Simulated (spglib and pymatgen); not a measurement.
## InGa(AgS₂)₂ in I-4

Space group I-4 (No. 82); a = b = 5.8517 Å, c = 11.0320 Å, α = β = γ = 90.00°

```csv
atom,site,symmetry,x,y,z
In,2b,-4..,0.0000,0.0000,0.5000
Ga,2c,-4..,0.0000,0.5000,0.2500
Ag,2d,-4..,0.5000,0.0000,0.2500
Ag,2a,-4..,0.0000,0.0000,0.0000
S,8g,1,0.2273,0.2648,0.3683
```

In the conventional cell, repeated periodically, the S atom at (0.2273, 0.2648, 0.3683) of the first cell is replaced by Sc; no atom relaxes.

### Question
Give the symmetry of the changed crystal and its independent sites.

### Answer
Triclinic, point group 1 (order 1, from 4), Pearson symbol aP16. (No energy is implied.) Sites in one of the equivalent settings:

Space group P1 (No. 1); a = 5.8517 Å, b = 5.8517 Å, c = 11.0320 Å, α = 90.00°, β = 90.00°, γ = 90.00°

| atom | site | symmetry | x | y | z |
|---|---|---|---|---|---|
| In | 1a | 1 | 0.5000 | 0.5000 | 0.0000 |
| Ga | 1a | 1 | 0.0000 | 0.5000 | 0.2500 |
| Ag | 1a | 1 | 0.5000 | 0.0000 | 0.2500 |
| Ag | 1a | 1 | 0.0000 | 0.0000 | 0.0000 |
| Sc | 1a | 1 | 0.2273 | 0.2648 | 0.3683 |
| S | 1a | 1 | 0.7648 | 0.2727 | 0.1317 |
| S | 1a | 1 | 0.7727 | 0.7352 | 0.3683 |
| S | 1a | 1 | 0.2352 | 0.7273 | 0.1317 |
| In | 1a | 1 | 0.0000 | 0.0000 | 0.5000 |
| Ga | 1a | 1 | 0.5000 | 0.0000 | 0.7500 |
| Ag | 1a | 1 | 0.0000 | 0.5000 | 0.7500 |
| Ag | 1a | 1 | 0.5000 | 0.5000 | 0.5000 |
| S | 1a | 1 | 0.7273 | 0.7648 | 0.8683 |
| S | 1a | 1 | 0.2648 | 0.7727 | 0.6317 |
| S | 1a | 1 | 0.2727 | 0.2352 | 0.8683 |
| S | 1a | 1 | 0.7352 | 0.2273 | 0.6317 |

The structure is the DFT-relaxed one (GGA, GGA+U or r2SCAN) of Materials Project entry mp-1223852. (spglib and pymatgen; tolerance 0.01 Å.)
